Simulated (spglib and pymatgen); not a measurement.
This cell was written in a non-standard basis with a shifted origin.

```yaml
crystal:
  lattice:
    - [9.14519, -3.04840, -5.96048]
    - [0.00000, 0.00000, -11.92096]
    - [6.09679, 0.00000, 0.00000]
  atoms:
    - { symbol: As, position: [0.66371, 0.43408, 0.53440] }
    - { symbol: As, position: [0.66371, 0.93408, 0.53436] }
    - { symbol: As, position: [0.66367, 0.18410, 0.03444] }
    - { symbol: As, position: [0.66375, 0.68406, 0.03432] }
    - { symbol: Mg, position: [0.16371, 0.80908, 0.03438] }
    - { symbol: Mg, position: [0.16371, 0.05908, 0.53438] }
    - { symbol: Sn, position: [0.16371, 0.30908, 0.03438] }
    - { symbol: Sn, position: [0.16371, 0.55908, 0.53438] }
```

Problem. Find the space group, the conventional cell and the occupied Wyckoff positions.

Solution. Tetragonal, point group -42m, Pearson symbol tI16, chalcopyrite structure; the primitive cell holds 8 atoms. Sites, in one of the equivalent choices of origin:

Space group I-42d (No. 122); a = 6.0968 Å, b = 6.0968 Å, c = 11.9210 Å, α = 90.00°, β = 90.00°, γ = 90.00°

| atom | site | symmetry | x | y | z |
|---|---|---|---|---|---|
| Mg | 4b | -4.. | 0.0000 | 0.0000 | 0.5000 |
| Sn | 4a | -4.. | 0.0000 | 0.0000 | 0.0000 |
| As | 8d | .2. | 0.2500 | 0.2500 | 0.3750 |

Coordinates from mp-1009082 of the Materials Project (computed, not measured). (spglib and pymatgen; tolerance 0.01 Å.)
